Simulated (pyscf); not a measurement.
Single points on ωB97X-D3(BJ)/def2-SVP structures (PySCF, gas phase).

Task: Estimate the classical barrier height and the reaction energy of F–C(F)(Cl)–Cl (SMILES FC(F)(Cl)Cl) + H• (SMILES [H]) → HF (SMILES F) + F–C•(Cl)–Cl (SMILES F[C](Cl)Cl) at ωB97M-D3(BJ)/def2-TZVP. The step runs on the doublet surface, breaks C–F and forms F–H; take the separated reactants as zero.

Result: ΔE‡ = 34.4 kcal/mol, ΔE = -21.2 kcal/mol. Zero-point energy shifts the barrier by +0.3 kcal/mol. It is an atom transfer, with an imaginary mode of 2003i cm⁻¹. One saddle was located; it need not be the lowest between these sides. The angle at the transferred F is 175°.
